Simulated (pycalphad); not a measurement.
All values are pycalphad results on the COST 507 light-alloy database (1999) (1 atm), not direct measurements. These are 1990s assessments: newer ones move some temperatures and phases. Diffusion is slow at the low end, where real alloys seldom reach equilibrium.

Molar enthalpy of Zn-0.0785Al (wt.%) in equilibrium (SER reference):

| T (°C) | H (kJ/mol) | phases |
|---|---|---|
| 577 | 23.08 | LIQUID |
| 537 | 21.82 | LIQUID |
| 497 | 20.57 | LIQUID |
| 457 | 19.31 | LIQUID |
| 437 | 18.69 | LIQUID |
| 417 | 10.76 | HCP_ZN |
| 397 | 10.17 | HCP_ZN |
| 377 | 9.59 | HCP_ZN |
| 337 | 8.43 | HCP_ZN |
| 297 | 7.30 | HCP_ZN |
| 257 | 6.18 | HCP_ZN |
| 217 | 5.08 | HCP_ZN |
| 177 | 4.00 | HCP_ZN |
| 137 | 2.94 | HCP_ZN |
| 97 | 1.87 | HCP_ZN + FCC_A1 |
| 57 | 0.82 | HCP_ZN + FCC_A1 |

Cooling from 437 °C to 417 °C, across the freezing range, releases 7.9 kJ/mol, or 121 J/g. The slope is 31 J/(mol K) in the liquid and 30 J/(mol K) just below the solidus, where it includes any heat of precipitation. Liquidus 419 °C, solidus 417 °C. Changes were sought between steps of 20 K, so a narrower field can be missed.

FCC_A1 is fcc; HCP_ZN is hcp (Zn).
